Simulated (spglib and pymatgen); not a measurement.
**Rb2AgRhF6 structure problem**

```
Rb2AgRhF6
1.0
    0.00000     4.42223     4.42223
    4.42223     0.00000     4.42223
    4.42223     4.42223     0.00000
Rb Ag Rh F
2 1 1 6
Direct
  0.25000   0.25000   0.25000
  0.75000   0.75000   0.75000
  0.50000   0.50000   0.50000
  0.00000   0.00000   0.00000
  0.22962   0.22962   0.77038
  0.77038   0.77038   0.22962
  0.77038   0.22962   0.22962
  0.22962   0.77038   0.77038
  0.22962   0.77038   0.22962
  0.77038   0.22962   0.77038
```

Compute the reciprocal basis b1, b2, b3 (a_i·b_j = 2π δ_ij).

rows in 1/Å:
```
-0.7104   0.7104   0.7104
 0.7104  -0.7104   0.7104
 0.7104   0.7104  -0.7104
```

Zone volume 1.434 Å⁻³.

How many irreducible k-points remain of a Γ-centred 8×8×8 mesh, with time reversal?

29 of 512.

Coordinates from mp-1110602 of the Materials Project (computed, not measured). By spglib and pymatgen, symprec 0.01 Å.
